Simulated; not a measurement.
**Relaxing ThTl (Pbcm) (96 atoms)**

Aim: bring ThTl (Pbcm) (96 atoms) to a nearby minimum of the energy and see what moves.

Calculated with an electronic-structure code; Kohn-Sham DFT, RPBE, PAW (set soft_2), plane waves.

## Step 1: The structure

The cell holds 96 atoms: 48 Th and 48 Tl. Its edges and angles: a = 10.770 Å, b = 19.864 Å, c = 13.108 Å, α = 90.0°, β = 90.0°, γ = 90.0°. It derives from ThTl (Pbcm), repeated 1×2×2. ThTl, space group Pbcm, structure from the Crystallography Open Database, 1 x 2 x 2 conventional cells; every coordinate displaced by a Gaussian of 0.01 Å.

Limits known from the start: The levels lack spin–orbit coupling, which is large for the heavy elements here.

## Step 2: Single point at the start

A single point comes first, to see the forces before anything moves.

input.yaml

```yaml
crystal:
  lattice:
    - [10.77, 0.0, 0.0]
    - [0.0, 19.864, 0.0]
    - [0.0, 0.0, 13.108]
  atoms:
    - { symbol: Th, position: [0.88686, 0.23104, 0.12403] }
    - { symbol: Th, position: [0.11392, 0.26875, 0.37485] }
    - { symbol: Th, position: [0.11222, 0.48111, 0.12527] }
    - { symbol: Th, position: [0.88534, 0.01828, 0.3746] }
    [... 86 atom lines left out ...]
    - { symbol: Tl, position: [0.9273, 0.87533, 0.49937] }
    - { symbol: Tl, position: [0.0738, 0.62513, 0.74978] }
    - { symbol: Tl, position: [0.4088, 0.52203, 0.62417] }
    - { symbol: Tl, position: [0.591, 0.97841, 0.87588] }
    - { symbol: Tl, position: [0.59103, 0.77147, 0.62641] }
    - { symbol: Tl, position: [0.40969, 0.72814, 0.87592] }
kpoints:
  mp_grid: { grid: [2, 1, 2] }
hamiltonian:
  xc: rpbe
scf:
  occupations: { method: cold, width: 0.15 }
output:
  forces: true
  stress: true
  populations: true
  dos:
    method: { smearing: { sigma: 0.1 } }
    de: 0.1
    projected: { site_lists: { Th: [Th], Tl: [Tl] } }
  eigenvalues: true
```

The run is started by

```
$ dft run input.yaml --threads 5 --pin off --max-ram 81920MiB --backend cuda --events-out ev --progress --plain --runs-dir out
```

It took 12 s on 1 × NVIDIA H100 80GB HBM3 with 5 threads of AMD EPYC 7R13 (Zen 3), shared host; peak memory 6.1 GiB; 32 s of CPU time.

That memory is the host's; the program planned up to 43.6 GiB on the GPU.

The run gave:

```
free energy                             : -1186131.9160 eV
free energy per atom                    : -12355.5408 eV/atom
SCF cycles                              : 9
pressure                                : 4.164 GPa
r.m.s. force component                  : 0.2018 eV/Å
longest force                           : 0.595 eV/Å
Fermi energy                            : 13.95 eV
levels partly filled by over 2 per cent : 62
spilling of the projection              : 0.00159
```

The r.m.s. force component of 0.20 eV/Å and the pressure of 4.2 GPa set the starting point.

Length of the force by element:

```
element  coordination  atoms  mean length of the force (eV/Å)  spread   least   most
     Th           all     48                            0.261  0.0841  0.0773  0.461
     Tl           all     48                            0.396   0.112   0.204  0.595
```

## Step 3: Relaxation

The atoms are relaxed in the fixed cell, aiming at the force tolerance of the input.

input.yaml, the sections that differ from step 2:

```yaml
output:
  forces: true
relax:
  f_tol: 0.05
  max_steps: 200
# crystal, kpoints, hamiltonian, scf: as in step 2
```

Run time: 20 s. Hardware: 1 × NVIDIA H100 80GB HBM3 with 5 threads; peak memory 2.7 GiB; 57 s of CPU time.

That memory is the host's; the program planned up to 42.9 GiB on the GPU.

Step by step:

```
step  energy less that of the first step (eV)  largest force component (eV/Å)
   1                                   0.0000                          0.5807
   2                                  -0.4229                          0.5152
   3                                  -1.0164                          0.0504
   4                                  -1.0333                          0.0101
```

The atoms that moved most (Å):

```
atom      dx      dy      dz  length
Tl89   0.160  -0.011   0.002   0.161
Tl44   0.141   0.015  -0.004   0.142
Th77   0.136   0.036  -0.009   0.141
Tl91  -0.139  -0.006   0.009   0.140
 Th5   0.133   0.043   0.007   0.140
Tl66  -0.139   0.012  -0.006   0.139
Tl43  -0.139   0.004   0.010   0.139
Tl42  -0.138  -0.006   0.007   0.138
```

The relaxation changed the energy by -10.8 meV/atom, and atoms moved by 0.092 Å r.m.s., 0.16 Å at most.

## Step 4: Local order after relaxation

Bonds before and after, by the cutoffs listed below:

```
 pair  bonds before  bonds after  mean before (Å)  mean after (Å)  spread before (Å)  spread after (Å)
Th-Th            16           16            3.277           3.277              0.012             0.000
Th-Tl           352          352            3.355           3.354              0.094             0.079
Tl-Tl            48           48            3.171           3.248              0.076             0.021
```

Density 12.4 g/cm³, 29.21 Å³ an atom.

g(r), total and by pair (bins of 0.1 Å):

```
r (Å)  total  Th-Th  Th-Tl  Tl-Tl
 3.05   0.00   0.00   0.00   0.00
 3.15   0.79   0.00   1.59   0.00
 3.25   5.82   2.89   5.78   8.85
 3.35   5.57   0.00  11.10   0.00
 3.45   5.91   0.00  11.80   0.00
 3.55   0.00   0.00   0.00   0.00
 3.65   0.00   0.00   0.00   0.00
 3.75   1.12   4.47   0.00   0.00
 3.85   0.00   0.00   0.00   0.00
 3.95   0.98   3.92   0.00   0.00
 4.05   0.94   0.00   0.00   3.78
 4.15   2.72   7.24   0.00   3.64
 4.25   0.98   0.53   0.00   3.39
 4.35   0.70   2.80   0.00   0.00
 4.45   0.00   0.00   0.00   0.00
 4.55   0.00   0.00   0.00   0.00
 4.65   1.06   1.42   0.00   2.84
 4.75   0.34   1.36   0.00   0.00
 4.85   0.33   0.00   0.00   1.30
 4.95   0.00   0.00   0.00   0.00
 5.05   0.60   0.00   0.00   2.41
 5.15   0.58   0.00   0.59   1.16
 5.25   0.28   0.00   0.00   1.11
 5.35   0.54   1.09   0.00   1.07
 5.45   0.00   0.00   0.00   0.00
 5.55   0.51   2.03   0.00   0.00
 5.65   1.69   0.98   1.93   1.93
 5.75   2.35   0.00   4.70   0.00
 5.85   0.22   0.00   0.00   0.90
 5.95   1.97   1.77   2.62   0.87
 6.05   0.85   0.00   1.69   0.00
 6.15   1.45   2.48   1.65   0.00
 6.25   3.38   4.76   1.99   4.77
 6.35   0.96   1.53   0.00   2.32
 6.45   2.23   2.98   1.49   2.98
 6.55   1.98   2.15   1.80   2.15
 6.65   1.41   2.12   1.06   1.41
 6.75   0.68   0.00   1.35   0.00
 6.85   0.83   0.00   1.33   0.66
 6.95   0.00   0.00   0.00   0.00
 7.05   0.31   0.00   0.62   0.00
 7.15   0.61   0.00   1.21   0.00
 7.25   0.89   0.00   1.77   0.00
 7.35   1.44   0.00   2.87   0.00
```

Bonds by pair of elements; cutoffs follow the first minimum of g(r), held within bounds set by covalent radii, and pairs that aren't listed don't count as bonded (cutoffs were set anew for this text, so counts can differ from the run's own analysis):

```
pair A-B  cutoff (Å)  bonds  mean length (Å)  spread (Å)  shortest (Å)  B about A  A about B
   Th-Th        3.67     16             3.28           0          3.28      0.667      0.667
   Th-Tl        3.78    352             3.35       0.079          3.14       7.33       7.33
   Tl-Tl        3.62     48             3.25       0.021          3.23          2          2
```

How many atoms have how many bonded neighbours:

```
element  mean   7   8   9  10
     Th     8  16  16  16   0
     Tl  9.33   0   0  32  16
```

Bond length by coordination (bonds to H left out):

```
element  coordination  atoms  mean bond length (Å)
     Th             7     16                  3.34
     Th             8     16                  3.35
     Th             9     16                  3.35
     Tl             9     32                  3.35
     Tl            10     16                  3.31
```

Counting bonds as in the table, 67 % of Tl atoms have 9 bonded neighbours.

## Step 5: Single point at the relaxed geometry

The electronic structure is read at the final geometry, in a run of its own.

input.yaml

```yaml
crystal:
  lattice:
    - [10.77, 0.0, 0.0]
    - [0.0, 19.864, 0.0]
    - [0.0, 0.0, 13.108]
  atoms:
    - { symbol: Th, position: [0.88568, 0.23005, 0.12506] }
    - { symbol: Th, position: [0.11423, 0.26992, 0.37511] }
    - { symbol: Th, position: [0.11418, 0.48004, 0.12505] }
    - { symbol: Th, position: [0.88571, 0.01996, 0.37507] }
    [... 86 atom lines left out ...]
    - { symbol: Tl, position: [0.91435, 0.87501, 0.50008] }
    - { symbol: Tl, position: [0.08555, 0.62499, 0.75008] }
    - { symbol: Tl, position: [0.40472, 0.52672, 0.62504] }
    - { symbol: Tl, position: [0.59514, 0.97323, 0.87508] }
    - { symbol: Tl, position: [0.59511, 0.77672, 0.62512] }
    - { symbol: Tl, position: [0.40471, 0.72325, 0.87506] }
kpoints:
  mp_grid: { grid: [2, 1, 2] }
hamiltonian:
  xc: rpbe
scf:
  occupations: { method: cold, width: 0.15 }
output:
  forces: true
  stress: true
  populations: true
  dos:
    method: { smearing: { sigma: 0.15 } }
    de: 0.1
    projected: { site_lists: { Th: [Th], Tl: [Tl] } }
  eigenvalues: true
  write_density: true
  write_potential: true
  volumetric_format: npy
  elf: true
```

The job ended after 11 s (1 × NVIDIA H100 80GB HBM3 with 5 threads; peak memory 6 GiB).

That memory is the host's; the program planned up to 43.6 GiB on the GPU.

Numbers from this run:

| Quantity | Value |
| --- | --- |
| free energy | -1186132.9492 eV |
| free energy per atom | -12355.5516 eV/atom |
| SCF cycles | 9 |
| pressure | 3.82 GPa |
| r.m.s. force component | 0.00357 eV/Å |
| longest force | 0.01199 eV/Å |
| Fermi energy | 13.94 eV |
| levels partly filled by over 2 per cent | 60 |
| spilling of the projection | 0.001555 |

Density of states as counts of states in windows of 1 eV (from the Fermi level), total and the larger projections:

```
from (eV)  to (eV)  total  Th d  Tl p  Th f  Tl s   Th p   Tl d
      -18      -17  164.6   1.6   2.9   0.2   0.3  158.0    0.9
      -17      -16   12.1   0.2   0.0   0.0   0.0   11.7    0.0
      -16      -13    0.0   0.0   0.0   0.0   0.0    0.0    0.0
      -13      -12    2.2   0.0   0.0   0.0   0.0    0.0    2.1
      -12      -11  464.4   3.9   0.8   0.7   0.5    1.6  455.8
      -11      -10   13.4   0.1   0.0   0.0   0.0    0.0   13.2
      -10       -9    0.1   0.0   0.0   0.0   0.0    0.0    0.0
       -9       -8    8.1   0.3   0.9   0.0   4.2    0.3    0.1
       -8       -7   14.3   1.4   2.1   0.1   7.7    0.6    0.2
       -7       -6   46.6  10.3   3.3   0.6  26.5    1.6    0.4
       -6       -5   26.8   5.7   2.1   0.7  16.3    0.7    0.4
       -5       -4    0.2   0.0   0.0   0.0   0.1    0.0    0.0
       -4       -3    8.0   2.2   3.3   0.1   0.2    0.1    0.0
       -3       -2   49.0  17.2  18.8   1.4   1.9    1.0    0.4
       -2       -1   79.5  39.2  27.6   4.6   1.7    1.9    0.6
       -1        0  108.2  61.5  27.4  12.0   1.3    2.3    0.9
        0        1   99.6  37.1  14.3  42.3   1.4    1.0    0.7
```

Between -26 and -18 eV lie 111 more states.

The stored curve holds about 1109 of the 1200 electrons; the rest, give or take the few that broadening carries across the Fermi level, lie in deeper levels below its range.

The levels nearest the highest filled one (over half full), pooled over k-points and spins:

```
level less the highest filled one (eV)  occupation
                               -0.0456        1.48
                               -0.0455        1.48
                               -0.0426        1.45
                               -0.0425        1.45
                               -0.0141        1.17
                                     0        1.02
                                0.0134       0.894
                                0.0135       0.894
                                0.0215       0.818
                                0.0216       0.818
                                0.0313        0.73
                                0.0591       0.508
```

Within 0.4 eV of the Fermi level the largest share is Th d (54 % of the projected weight).

Runs without a result: hamiltonian.pseudopotentials.kind = "paw" and hamiltonian.pseudopotentials.source = "jth" (refused).

1 further run on a deliberately doubtful input is not shown.

## Step 6: What came out

```yaml
energy_change_in_the_relaxation: -10.76 meV/atom
r_m_s_displacement: 0.092 Å
largest_displacement: 0.161 Å
free_energy_per_atom: -12355.5516 eV/atom
density: 12.4 g/cm³
pressure: 3.82 GPa
r_m_s_force_component: 0.00357 eV/Å
wall_time_of_the_3_dft_runs: 43 s
```

What this shows: Relaxation lowers the energy by 10.8 meV/atom and moves atoms by 0.092 Å r.m.s.; the r.m.s. force component goes from 0.20 to 0.0036 eV/Å, the pressure goes from 4.2 to 3.8 GPa. By the final cutoffs no bond was broken or made. First to last step the energy falls by 1.033 eV; the largest move, 0.16 Å, is that of Tl89. The Tl-Tl bonds change most in mean length: from 3.171 Å (spread 0.076) to 3.248 Å (spread 0.021). Counting bonds as in the table, 67 % of Tl atoms have 9 bonded neighbours. 60 levels are partly filled, by over 2 % (on the run's k-points), as in a metal.

**Limits.** The pressure of 3.8 GPa shows the cell to be compressed for this functional.

[Logs are printed without paths, hosts, clocks, repeated set-up lines and the standing remarks that a program may print on its own settings, such as how far it seeks lower states.]

[Hosts, paths, dates, database ids (printed as entryN), source tags and the programs' standing remarks are cut or masked in the printed files.]
